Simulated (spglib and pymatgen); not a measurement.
Space group I4/mmm (No. 139); a = 6.3955 Å, b = 6.3955 Å, c = 8.2557 Å, α = 90.00°, β = 90.00°, γ = 90.00°

| atom | site | symmetry | x | y | z |
|---|---|---|---|---|---|
| Li | 4c | mmm. | 0.0000 | 0.5000 | 0.0000 |
| Li | 2b | 4/mmm | 0.0000 | 0.0000 | 0.5000 |
| Mg | 8f | ..2/m | 0.2500 | 0.2500 | 0.2500 |
| Mg | 2a | 4/mmm | 0.0000 | 0.0000 | 0.0000 |

### Question
Generate every atomic position in the conventional cell.

### Answer
16 atoms, in fractional coordinates:

```json
[
 {"atom": "Li", "x": "0.0000", "y": "0.5000", "z": "0.0000"},
 {"atom": "Li", "x": "0.0000", "y": "0.5000", "z": "0.5000"},
 {"atom": "Li", "x": "0.5000", "y": "0.0000", "z": "0.0000"},
 {"atom": "Li", "x": "0.5000", "y": "0.0000", "z": "0.5000"},
 {"atom": "Li", "x": "0.0000", "y": "0.0000", "z": "0.5000"},
 {"atom": "Li", "x": "0.5000", "y": "0.5000", "z": "0.0000"},
 {"atom": "Mg", "x": "0.2500", "y": "0.2500", "z": "0.2500"},
 {"atom": "Mg", "x": "0.2500", "y": "0.2500", "z": "0.7500"},
 {"atom": "Mg", "x": "0.2500", "y": "0.7500", "z": "0.2500"},
 {"atom": "Mg", "x": "0.2500", "y": "0.7500", "z": "0.7500"},
 {"atom": "Mg", "x": "0.7500", "y": "0.2500", "z": "0.2500"},
 {"atom": "Mg", "x": "0.7500", "y": "0.2500", "z": "0.7500"},
 {"atom": "Mg", "x": "0.7500", "y": "0.7500", "z": "0.2500"},
 {"atom": "Mg", "x": "0.7500", "y": "0.7500", "z": "0.7500"},
 {"atom": "Mg", "x": "0.0000", "y": "0.0000", "z": "0.0000"},
 {"atom": "Mg", "x": "0.5000", "y": "0.5000", "z": "0.5000"}
]
```

Structure: Materials Project mp-1206428, relaxed with DFT. Analysis: spglib and pymatgen, 0.01 Å.
